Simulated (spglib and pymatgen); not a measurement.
## FeF$_{3}$ in C2/c

Space group C2/c (No. 15); a = 9.1621 Å, b = 5.3014 Å, c = 5.4669 Å, α = γ = 90.00°, β = 124.71°

```csv
atom,site,symmetry,x,y,z
Fe,4d,-1,0.2500,0.2500,0.5000
F,8f,1,0.2961,0.0368,0.2595
F,4e,2,0.0000,0.1543,0.2500
```

**Question.** Generate every atomic position in the conventional cell.

**Answer.** 16 atoms, in fractional coordinates:

```json
[
 {"atom": "Fe", "x": "0.2500", "y": "0.2500", "z": "0.5000"},
 {"atom": "Fe", "x": "0.2500", "y": "0.7500", "z": "0.0000"},
 {"atom": "Fe", "x": "0.7500", "y": "0.2500", "z": "0.0000"},
 {"atom": "Fe", "x": "0.7500", "y": "0.7500", "z": "0.5000"},
 {"atom": "F", "x": "0.2039", "y": "0.4632", "z": "0.7405"},
 {"atom": "F", "x": "0.2039", "y": "0.5368", "z": "0.2405"},
 {"atom": "F", "x": "0.2961", "y": "0.0368", "z": "0.2595"},
 {"atom": "F", "x": "0.2961", "y": "0.9632", "z": "0.7595"},
 {"atom": "F", "x": "0.7039", "y": "0.0368", "z": "0.2405"},
 {"atom": "F", "x": "0.7039", "y": "0.9632", "z": "0.7405"},
 {"atom": "F", "x": "0.7961", "y": "0.4632", "z": "0.7595"},
 {"atom": "F", "x": "0.7961", "y": "0.5368", "z": "0.2595"},
 {"atom": "F", "x": "0.0000", "y": "0.1543", "z": "0.2500"},
 {"atom": "F", "x": "0.0000", "y": "0.8457", "z": "0.7500"},
 {"atom": "F", "x": "0.5000", "y": "0.3457", "z": "0.7500"},
 {"atom": "F", "x": "0.5000", "y": "0.6543", "z": "0.2500"}
]
```

The structure is the DFT-relaxed one (GGA, GGA+U or r2SCAN) of Materials Project entry mp-1181783. Worked out with spglib and pymatgen to 0.01 Å.
